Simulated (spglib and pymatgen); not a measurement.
LaCuPd in P-62m

Space group P-62m (No. 189); a = 7.419 Å, b = 7.419 Å, c = 4.030 Å, α = 90.00°, β = 90.00°, γ = 120.00°

```tsv
atom	site	symmetry	x	y	z
La	3f	m2m	0.0000	0.6000	0.0000
Cu	3g	m2m	0.7561	0.7561	0.5000
Pd	2d	-6..	0.3333	0.6667	0.5000
Pd	1a	-62m	0.0000	0.0000	0.0000
```

The cell is strained by +2 % along [001]; perpendicular directions and fractional coordinates are kept.

Q: Give the symmetry of the changed crystal and its independent sites.

A: Hexagonal, point group -6m2 (order 12, from 12), Pearson symbol hP9. Geometry alone; nothing is said of energy. Sites in one of the equivalent settings:

Space group P-62m (No. 189); a = b = 7.419 Å, c = 4.111 Å, α = β = 90.00°, γ = 120.00°

| atom | site | symmetry | x | y | z |
|---|---|---|---|---|---|
| La | 3f | m2m | 0.0000 | 0.6000 | 0.0000 |
| Cu | 3g | m2m | 0.7561 | 0.7561 | 0.5000 |
| Pd | 2d | -6.. | 0.3333 | 0.6667 | 0.5000 |
| Pd | 1a | -62m | 0.0000 | 0.0000 | 0.0000 |

The structure is the DFT-relaxed one (GGA, GGA+U or r2SCAN) of Materials Project entry mp-1205789. Worked out with spglib and pymatgen to 0.01 Å.
